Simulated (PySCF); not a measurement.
Gas-phase reaction: P₂ + 2 O₂ = 2 PO₂

Computed with PySCF and rigid-rotor harmonic-oscillator thermochemistry at 1 bar. Table values come from the NASA 1993 polynomials. After a fit of one offset per element over all species, the range-separated, M06-2X, PBE0/def2-QZVP and CCSD(T)/def2-TZVPP enthalpies, where run, lie to one side of the table for PO₂ (+39 kJ/mol): a fault of the table's entry, another state or a shared error of the levels is possible; this was not checked at source. † marks an energy on the PBE0/def2-TZVP geometry and frequencies. MP2 freezes the core. Open shells (unrestricted): O₂ (multiplicity 3), PO₂ (multiplicity 2); the rest are closed-shell singlets. For this reaction the table lies outside the span of B3LYP, CCSD(T), M06-2X, MP2, PBE0, r2SCAN, ωB97M-V, ωB97X-V in their largest bases here; which side is off was not settled. MP2 isn't extrapolated to the basis-set limit. The table's entry may be an old estimate for P₂, PO₂ (not checked at source).

MP2/def2-TZVPP† gives ΔH°(298 K) = -757.6 kJ.

Problem. What does ωB97X-V/def2-TZVP† give, and where does the table lie?

Solution. ωB97X-V/def2-TZVP†: -677.2 kJ. Table: -772.7 kJ.
